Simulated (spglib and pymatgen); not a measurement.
Space group P4/mmm (No. 123); a = b = 3.844 Å, c = 16.123 Å, α = β = γ = 90.00°

```tsv
atom	site	symmetry	x	y	z
Sr	2g	4mm	0.0000	0.0000	0.2222
Eu	1a	4/mmm	0.0000	0.0000	0.0000
Cu	1b	4/mmm	0.0000	0.0000	0.5000
Cu	2h	4mm	0.5000	0.5000	0.1089
Pb	2h	4mm	0.5000	0.5000	0.3881
O	4i	2mm.	0.0000	0.5000	0.0975
O	2g	4mm	0.0000	0.0000	0.3847
O	2h	4mm	0.5000	0.5000	0.2529
```

Problem. Compute the powder pattern for Mo Kα radiation (λ = 0.71073 Å).

Solution. Simulated powder pattern, Mo Kα, λ = 0.71073 Å (kinematic, ideal powder, no thermal factors, no anomalous dispersion; the 30 strongest lines at most, above 1 %, up to 2θ = 45°):

| 2θ (°) | d (Å) | I/Imax (%) | hkl |
|---|---|---|---|
| 5.05 | 8.061 | 8.4 | (002) |
| 10.91 | 3.739 | 26 | (101) |
| 12.65 | 3.225 | 9.8 | (005) |
| 14.68 | 2.782 | 100 | (104) |
| 15.03 | 2.718 | 65 | (110) |
| 18.57 | 2.202 | 15 | (106) |
| 19.69 | 2.078 | 22 | (115) |
| 20.31 | 2.015 | 9.1 | (008) |
| 21.31 | 1.922 | 33 | (200) |
| 24.00 | 1.709 | 7.9 | (211) |
| 24.86 | 1.651 | 7.4 | (205) |
| 25.28 | 1.624 | 9.7 | (109) |
| 25.36 | 1.619 | 18 | (118) |
| 25.98 | 1.581 | 44 | (214) |
| 28.41 | 1.448 | 8.9 | (216) |
| 29.61 | 1.391 | 12 | (208) |
| 29.70 | 1.387 | 8.1 | (1 1 10) |
| 30.32 | 1.359 | 11 | (220) |
| 33.30 | 1.240 | 10.0 | (219)+(0 0 13) |
| 33.44 | 1.235 | 7.4 | (2 0 10) |
| 33.84 | 1.221 | 9.8 | (304) |
| 34.00 | 1.215 | 13 | (310) |
| 36.41 | 1.137 | 7.2 | (315) |
| 36.77 | 1.127 | 5.7 | (228) |
| 37.58 | 1.103 | 7.7 | (1 0 14) |
| 39.88 | 1.042 | 5.1 | (309)+(2 0 13) |
| 39.93 | 1.041 | 8.2 | (318) |
| 40.34 | 1.031 | 11 | (324) |
| 42.96 | 0.971 | 4.9 | (3 1 10) |
| 43.61 | 0.957 | 9.2 | (2 1 14) |

Structure: Materials Project mp-20041, relaxed with DFT. Analysis: spglib and pymatgen, 0.01 Å.
